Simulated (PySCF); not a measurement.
Gas-phase reaction: Ga2F6 + 3 Cl2 = 2 GaCl3 + 6 F

Method: PySCF energies plus ideal-gas RRHO corrections (1 bar). † marks an energy on the PBE0/def2-TZVP geometry and frequencies; other levels use their own. MP2 freezes the core. 6-31G* has spherical d functions here. Open shells (unrestricted): F (multiplicity 2, electronic degeneracy 6); the rest are closed-shell singlets. Spin-orbit splitting is ignored; it lowers the true energy and changes the entropy of F. B3LYP is the form with VWN-RPA correlation. Ga: all electrons, no relativistic terms. Ga2F6: computed as isolated molecules; such fragments, hydroxides, amides, oligomers or adducts are transient or little studied in the gas. MP2 isn't extrapolated to the basis-set limit; its ΔH°(298 K) is 1453.0 kJ in def2-SVP and 1600.6 kJ in def2-TZVPP. The harmonic model lacks anharmonicity and excited electronic states, which grow with temperature; levels with a mode under 35 cm⁻¹ are left out. Soft modes under 120 cm⁻¹ make the harmonic entropy rough for Ga2F6.

ΔH° and ΔS° at 298 K: B3LYP/6-31G* 1510 kJ, 520 J/K; MP2/def2-SVP† 1453 kJ, 518 J/K; MP2/def2-TZVPP† 1601 kJ, 518 J/K.

With the heat capacities included, give log10 K (1 bar) at 800, 1000, 1200, 1400, 2000 K from B3LYP/6-31G*, MP2/def2-SVP†, MP2/def2-TZVPP†.


| T (K) | B3LYP/6-31G* | MP2/def2-SVP† | MP2/def2-TZVPP† |
|---|---|---|---|
| 800 | -71.2 | -67.5 | -77.2 |
| 1000 | -51.4 | -48.5 | -56.2 |
| 1200 | -38.2 | -35.8 | -42.2 |
| 1400 | -28.8 | -26.7 | -32.2 |
| 2000 | -11.8 | -10.4 | -14.3 |
